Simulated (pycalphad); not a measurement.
Computed with pycalphad from the COST 507 light-alloy database (1999), at 1 atm. The data set is of 1999 and partly superseded. Phase fractions are per mole of atoms.

Give the equilibrium state of Mg-75Cu (at.%) at 750 K.

LAVES_C15, fraction 0.739, with 67.6 Cu at.%; fcc, fraction 0.261, with 95.9 Cu at.%.

Give the equilibrium state of Mg-75Cu (at.%) at 1000 K.


```
T = 1000.00 K, P = 101325 Pa, N = 1 mol of atoms
G = -55528 J/mol, H = 18747 J/mol, S = 74.27 J/(mol K)  (SER reference)
chemical potentials (J/mol): Mg -80963, Cu -47050
phase             fraction      x(Mg)      x(Cu)
LIQUID              0.6126     0.2105     0.7895
LAVES_C15           0.3874     0.3125     0.6875
```

Database names, with the compositions (at.%) that they take in these runs: LAVES_C15: Cu 67-69 Mg 31-33.
